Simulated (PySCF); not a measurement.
Al2(mu-NH2)2(OH)4 (Al₂H₈N₂O₄), SMILES [OH][Al]([NH2])[OH].[Al]([OH])([OH])[NH2] (of the two monomers; the molecule is their bridged dimer), neutral, multiplicity 1. Atoms are numbered in the order given.

```xyz
16

Al     0.0000     0.0000     1.3946
Al     0.0000     0.0000    -1.3946
N     -1.3431     0.1629     0.0000
H     -2.0581    -0.5637     0.0000
H     -1.8220     1.0647     0.0000
O      0.0169     1.5152     2.2084
H      0.5612     1.6946     2.9755
O     -0.0169    -1.5152     2.2084
H     -0.5612    -1.6946     2.9755
N      1.3431    -0.1629     0.0000
H      1.8220    -1.0647     0.0000
H      2.0581     0.5637     0.0000
O      0.0169     1.5152    -2.2084
H      0.5612     1.6946    -2.9755
O     -0.0169    -1.5152    -2.2084
H     -0.5612    -1.6946    -2.9755
```

Geometry: PBE0-D3(BJ)/def2-SVP. The isomer is the one that the SMILES or the coordinates give; other isomers of the formula were not compared. Other conformers were not sampled.

Method: PySCF with IEF-PCM-B3LYP/def2-SVP.

The values are the electrostatic part of the solvation free energy, E(continuum) − E(gas) at the gas-phase geometry, in a cavity of scaled van der Waals radii (PySCF's table); cavitation and dispersion terms are not included. A continuum can't describe solvent molecules that bind to the metal. In vacuum the orbital gap is 7.68 eV. The dipole moment in vacuum is 0.00 D.

Computed values in water (ε = 78.36), toluene (ε = 2.37), cyclohexanone (ε = 15.62):
```
solvent            ε  ΔG(elec) (kcal/mol)  dipole (D)  gap (eV)
-------------  -----  -------------------  ----------  --------
water          78.36                -17.8        0.00      7.91
toluene         2.37                 -8.5        0.00      7.80
cyclohexanone  15.62                -16.4        0.00      7.89
```
